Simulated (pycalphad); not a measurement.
Source of the numbers: pycalphad with the COST 507 light-alloy database (1999); pressure 1 atm. These are 1990s assessments: newer ones move some temperatures and phases. Kinetics are ignored, which matters at the lower temperatures.

Molar enthalpy of Ta-5.278Ti (wt.%) in equilibrium (SER reference):

```json
[
 {"T (K)": "3500", "H (kJ/mol)": "139.93", "phases": "liquid"},
 {"T (K)": "3350", "H (kJ/mol)": "133.57", "phases": "liquid"},
 {"T (K)": "3200", "H (kJ/mol)": "127.18", "phases": "liquid"},
 {"T (K)": "3125", "H (kJ/mol)": "123.99", "phases": "liquid"},
 {"T (K)": "3050", "H (kJ/mol)": "120.80", "phases": "liquid"},
 {"T (K)": "2900", "H (kJ/mol)": "95.01", "phases": "bcc + liquid"},
 {"T (K)": "2750", "H (kJ/mol)": "77.59", "phases": "bcc"},
 {"T (K)": "2675", "H (kJ/mol)": "74.77", "phases": "bcc"},
 {"T (K)": "2600", "H (kJ/mol)": "72.00", "phases": "bcc"},
 {"T (K)": "2450", "H (kJ/mol)": "66.59", "phases": "bcc"},
 {"T (K)": "2300", "H (kJ/mol)": "61.35", "phases": "bcc"},
 {"T (K)": "2150", "H (kJ/mol)": "56.27", "phases": "bcc"},
 {"T (K)": "2000", "H (kJ/mol)": "51.35", "phases": "bcc"},
 {"T (K)": "1850", "H (kJ/mol)": "46.57", "phases": "bcc"},
 {"T (K)": "1700", "H (kJ/mol)": "41.92", "phases": "bcc"},
 {"T (K)": "1550", "H (kJ/mol)": "37.38", "phases": "bcc"},
 {"T (K)": "1400", "H (kJ/mol)": "32.92", "phases": "bcc"},
 {"T (K)": "1250", "H (kJ/mol)": "28.55", "phases": "bcc"},
 {"T (K)": "1100", "H (kJ/mol)": "24.25", "phases": "bcc"},
 {"T (K)": "950", "H (kJ/mol)": "20.02", "phases": "bcc"},
 {"T (K)": "800", "H (kJ/mol)": "15.87", "phases": "bcc"},
 {"T (K)": "650", "H (kJ/mol)": "11.34", "phases": "bcc + hcp"},
 {"T (K)": "500", "H (kJ/mol)": "5.95", "phases": "bcc + hcp"}
]
```

Cooling from 3050 K to 2750 K, across the freezing range, releases 43.2 kJ/mol, or 274 J/g. The slope is 42 J/(mol K) in the liquid and 38 J/(mol K) just below the solidus, where it includes any heat of precipitation. Liquidus 3012 K, solidus 2797 K. Changes were sought between steps of 75 K, so a narrower field can be missed.
